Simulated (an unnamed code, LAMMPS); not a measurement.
**A faulty run on polycarbonate of ethylene with Li+ PF6- (capped chains of 4 units) at 300 K (104 atoms)**

Program: the unnamed code. The cell: 28 C, 24 O, 44 H, 1 P, 6 F and 1 Li.

File input.yaml:

```yaml
crystal:
  lattice:
    - [10.34175, 0.0, 0.0]
    - [0.0, 10.34175, 0.0]
    - [0.0, 0.0, 10.34175]
  atoms:
    - { symbol: C, position: [0.94658, 0.82285, 0.38094] }
    - { symbol: O, position: [0.07528, 0.87859, 0.34972] }
    - { symbol: C, position: [0.1718, 0.7961, 0.36174] }
    - { symbol: O, position: [0.15688, 0.67995, 0.39194] }
    - { symbol: O, position: [0.2903, 0.85143, 0.37296] }
    - { symbol: C, position: [0.29766, 0.98648, 0.35202] }
    - { symbol: C, position: [0.27349, 0.05528, 0.48203] }
    - { symbol: O, position: [0.28352, 0.19696, 0.46215] }
    - { symbol: C, position: [0.30958, 0.26371, 0.56997] }
    - { symbol: O, position: [0.27914, 0.22447, 0.67978] }
    - { symbol: O, position: [0.35194, 0.38119, 0.53577] }
    - { symbol: C, position: [0.39378, 0.45529, 0.65399] }
    - { symbol: C, position: [0.49858, 0.38338, 0.72487] }
    - { symbol: O, position: [0.5981, 0.47529, 0.77057] }
    - { symbol: C, position: [0.687, 0.50566, 0.68314] }
    - { symbol: O, position: [0.67571, 0.46456, 0.57276] }
    - { symbol: O, position: [0.78584, 0.56954, 0.73682] }
    - { symbol: C, position: [0.8945, 0.57679, 0.64562] }
    [... 80 atom lines left out ...]
    - { symbol: F, position: [0.76973, 0.12159, 0.09366] }
    - { symbol: F, position: [0.65836, 0.24812, 0.96686] }
    - { symbol: F, position: [0.66018, 0.02684, 0.93082] }
    - { symbol: F, position: [0.46679, 0.13755, 0.9927] }
    - { symbol: F, position: [0.58672, 0.98582, 0.11984] }
    - { symbol: Li, position: [0.85127, 0.29566, 0.98426] }
kpoints:
  mp_grid: { grid: [2, 1, 1] }
hamiltonian:
  xc: hse06
  dispersion: d3bj
scf:
  occupations: { method: fixed }
  eigensolver: { kind: { support_functions: { accuracy: low } } }
  max_iter: 60
output:
  forces: true
```

Run with:

```
$ dft run input.yaml --threads 8 --pin off --max-ram 15872MiB --backend cpu --events-out ev --progress --plain --runs-dir out
```

What it wrote:

```text
Error: scf.eigensolver.kind.support_functions with hamiltonian.xc: <hybrid> without kpoints.mp_grid.grid: [1, 1, 1] (or any other sampling of one point, a kspacing among them) — on support functions exact exchange is summed at the zone centre alone; use one point without a shift, or scf.eigensolver.kind: auto
```

It took 0.03 s on 8 threads of Intel Xeon Platinum 8488C (Sapphire Rapids), shared host; peak memory 0.043 GiB.

**Question.** What is wrong with this input, and how is it mended?

A hybrid on a k-mesh with support functions: hamiltonian.xc = "hse06", kpoints.mp_grid.grid = [2, 1, 1] and support_functions.accuracy = "low".

The fix is to run the hybrid at Γ alone.

The program refused it before any cycle.

[Logs are printed without paths, hosts, clocks, repeated set-up lines and the standing remarks that a program may print on its own settings, such as how far it seeks lower states.]

[Hosts, paths, dates, database ids (printed as entryN), source tags and the programs' standing remarks are cut or masked in the printed files.]
